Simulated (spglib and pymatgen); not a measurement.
Space group Fm-3m (No. 225); a = b = c = 8.1084 Å, α = β = γ = 90.00°

```tsv
atom	site	symmetry	x	y	z
K	8c	-43m	0.2500	0.2500	0.2500
Li	4b	m-3m	0.5000	0.5000	0.5000
Ga	4a	m-3m	0.0000	0.0000	0.0000
F	24e	4m.m	0.0000	0.0000	0.2385
```

Problem. List all atoms of the conventional cell.

Solution. 40 atoms, in fractional coordinates:

| atom | x | y | z |
|---|---|---|---|
| K | 0.2500 | 0.2500 | 0.2500 |
| K | 0.2500 | 0.2500 | 0.7500 |
| K | 0.2500 | 0.7500 | 0.2500 |
| K | 0.2500 | 0.7500 | 0.7500 |
| K | 0.7500 | 0.2500 | 0.2500 |
| K | 0.7500 | 0.2500 | 0.7500 |
| K | 0.7500 | 0.7500 | 0.2500 |
| K | 0.7500 | 0.7500 | 0.7500 |
| Li | 0.0000 | 0.0000 | 0.5000 |
| Li | 0.0000 | 0.5000 | 0.0000 |
| Li | 0.5000 | 0.0000 | 0.0000 |
| Li | 0.5000 | 0.5000 | 0.5000 |
| Ga | 0.0000 | 0.0000 | 0.0000 |
| Ga | 0.0000 | 0.5000 | 0.5000 |
| Ga | 0.5000 | 0.0000 | 0.5000 |
| Ga | 0.5000 | 0.5000 | 0.0000 |
| F | 0.0000 | 0.0000 | 0.2385 |
| F | 0.0000 | 0.0000 | 0.7615 |
| F | 0.0000 | 0.2385 | 0.0000 |
| F | 0.0000 | 0.2615 | 0.5000 |
| F | 0.0000 | 0.5000 | 0.2615 |
| F | 0.0000 | 0.5000 | 0.7385 |
| F | 0.0000 | 0.7385 | 0.5000 |
| F | 0.0000 | 0.7615 | 0.0000 |
| F | 0.2385 | 0.0000 | 0.0000 |
| F | 0.2385 | 0.5000 | 0.5000 |
| F | 0.2615 | 0.0000 | 0.5000 |
| F | 0.2615 | 0.5000 | 0.0000 |
| F | 0.5000 | 0.0000 | 0.2615 |
| F | 0.5000 | 0.0000 | 0.7385 |
| F | 0.5000 | 0.2385 | 0.5000 |
| F | 0.5000 | 0.2615 | 0.0000 |
| F | 0.5000 | 0.5000 | 0.2385 |
| F | 0.5000 | 0.5000 | 0.7615 |
| F | 0.5000 | 0.7385 | 0.0000 |
| F | 0.5000 | 0.7615 | 0.5000 |
| F | 0.7385 | 0.0000 | 0.5000 |
| F | 0.7385 | 0.5000 | 0.0000 |
| F | 0.7615 | 0.0000 | 0.0000 |
| F | 0.7615 | 0.5000 | 0.5000 |

The structure is the DFT-relaxed one (GGA, GGA+U or r2SCAN) of Materials Project entry mp-1111112. (spglib and pymatgen; tolerance 0.01 Å.)
